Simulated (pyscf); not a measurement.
F–B(F)–Cl + F–Ti(Cl)(Cl)–Cl -> boron trifluoride (F–B(F)–F) + titanium tetrachloride (Cl–Ti(Cl)(Cl)–Cl) (four-centre exchange; singlet surface; B–Cl, F–Ti broken, B–F, Cl–Ti formed). Structures and frequencies: ωB97X-D3(BJ)/def2-SVP in PySCF. Energies in kcal/mol from the separated reactants.

| level | barrier | reaction energy |
|---|---|---|
| ωB97X-D3(BJ)/def2-TZVP | 0.3 | -11.5 |
| B3LYP-D3(BJ)/def2-TZVP | 2.7 | -11.9 |
| PBE0-D3(BJ)/def2-TZVP | 2.3 | -10.9 |
| M06-2X/def2-TZVP | 0.9 | -13.6 |
| ωB97M-D3(BJ)/def2-TZVP | 3.4 | -9.8 |
| HF/def2-TZVP | 13.6 | -12.1 |

The functionals in the table span 3.1 kcal/mol in this barrier, from ωB97X-D3(BJ) to ωB97M-D3(BJ)/def2-TZVP. One saddle was located; it need not be the lowest between these sides.
